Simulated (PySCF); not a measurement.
Gas-phase reaction: BH₃ + 3 HF ⇌ BF₃ + 3 H₂

Computed with PySCF (xtb for GFN2) and rigid-rotor harmonic-oscillator thermochemistry at 1 bar. The comparison is the NASA 1993 polynomial table, which mixes measured and estimated data. † marks an energy on the PBE0/def2-TZVP geometry and frequencies; other levels use their own. MP2 freezes the core. 6-31G* has spherical d functions here. All species are closed-shell singlets. B3LYP is the form with VWN-RPA correlation. MP2 isn't extrapolated to the basis-set limit; its ΔH°(298 K) is -481.9 kJ in def2-SVP and -422.4 kJ in def2-TZVPP. The harmonic model lacks anharmonicity and excited electronic states, which grow with temperature; levels with a mode under 35 cm⁻¹ are left out. The table's entry may be an old estimate for BH₃ (not checked at source).

log10 K (1 bar standard state):

```
T (K)  table  B3LYP/6-31G*  BLYP/def2-TZVP†  GFN2-xTB  MP2/def2-SVP†
-----  -----  ------------  ---------------  --------  -------------
800     24.8          34.4             26.4      19.1           28.5
1000    19.4          27.1             20.7      14.9           22.3
1200    15.8          22.2             16.9      12.1           18.2
1800    10.0          14.1             10.6       7.5           11.5
2500     6.7           9.6              7.1       5.0            7.7
```
Ten kJ in ΔG° is worth 0.65 decades in K at 800 K and 0.21 at 2500 K.
